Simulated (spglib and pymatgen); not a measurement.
**CrSb₂ in I4/mcm**

Space group I4/mcm (No. 140); a = 6.5278 Å, b = 6.5278 Å, c = 5.7705 Å, α = 90.00°, β = 90.00°, γ = 90.00°

```
atom  site  symmetry       x       y       z
----  ----  --------  ------  ------  ------
Cr      4a       422  0.0000  0.0000  0.2500
Sb      8h      m.2m  0.1593  0.3407  0.0000
```

Problem. Expand the sites to the full conventional cell.

Solution. 12 atoms, in fractional coordinates:

```tsv
atom	x	y	z
Cr	0.0000	0.0000	0.2500
Cr	0.0000	0.0000	0.7500
Cr	0.5000	0.5000	0.2500
Cr	0.5000	0.5000	0.7500
Sb	0.1593	0.3407	0.0000
Sb	0.1593	0.6593	0.5000
Sb	0.3407	0.1593	0.5000
Sb	0.3407	0.8407	0.0000
Sb	0.6593	0.1593	0.0000
Sb	0.6593	0.8407	0.5000
Sb	0.8407	0.3407	0.5000
Sb	0.8407	0.6593	0.0000
```

Coordinates from mp-2666 of the Materials Project (computed, not measured). (spglib and pymatgen; tolerance 0.01 Å.)
